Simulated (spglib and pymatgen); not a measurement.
Space group P-1 (No. 2); a = 5.1280 Å, b = 6.7549 Å, c = 8.3667 Å, α = 68.99°, β = 88.53°, γ = 88.62°

| atom | site | symmetry | x | y | z |
|---|---|---|---|---|---|
| Sn | 2i | 1 | 0.2415 | 0.2096 | 0.7310 |
| P | 2i | 1 | 0.2458 | 0.1135 | 0.1663 |
| P | 2i | 1 | 0.2767 | 0.4532 | 0.3103 |
| O | 2i | 1 | 0.1773 | 0.2916 | 0.4768 |
| O | 2i | 1 | 0.9653 | 0.0580 | 0.2232 |
| O | 2i | 1 | 0.0950 | 0.6416 | 0.2365 |
| O | 2i | 1 | 0.2869 | 0.3420 | 0.1728 |
| O | 2i | 1 | 0.3018 | 0.1408 | 0.9830 |
| O | 2i | 1 | 0.5632 | 0.0383 | 0.7120 |
| O | 2i | 1 | 0.5540 | 0.5189 | 0.3213 |

Q: Generate every atomic position in the conventional cell.

A: 20 atoms, in fractional coordinates:

| atom | x | y | z |
|---|---|---|---|
| Sn | 0.2415 | 0.2096 | 0.7310 |
| Sn | 0.7585 | 0.7904 | 0.2690 |
| P | 0.2458 | 0.1135 | 0.1663 |
| P | 0.7542 | 0.8865 | 0.8337 |
| P | 0.2767 | 0.4532 | 0.3103 |
| P | 0.7233 | 0.5468 | 0.6897 |
| O | 0.1773 | 0.2917 | 0.4768 |
| O | 0.8227 | 0.7083 | 0.5232 |
| O | 0.0347 | 0.9420 | 0.7768 |
| O | 0.9653 | 0.0580 | 0.2232 |
| O | 0.0950 | 0.6416 | 0.2365 |
| O | 0.9050 | 0.3584 | 0.7635 |
| O | 0.2869 | 0.3420 | 0.1728 |
| O | 0.7131 | 0.6580 | 0.8272 |
| O | 0.3018 | 0.1408 | 0.9830 |
| O | 0.6982 | 0.8592 | 0.0170 |
| O | 0.4368 | 0.9617 | 0.2880 |
| O | 0.5632 | 0.0383 | 0.7120 |
| O | 0.4460 | 0.4811 | 0.6787 |
| O | 0.5540 | 0.5189 | 0.3213 |

Coordinates from mp-757192 of the Materials Project (computed, not measured). Analysis: spglib and pymatgen, 0.01 Å.
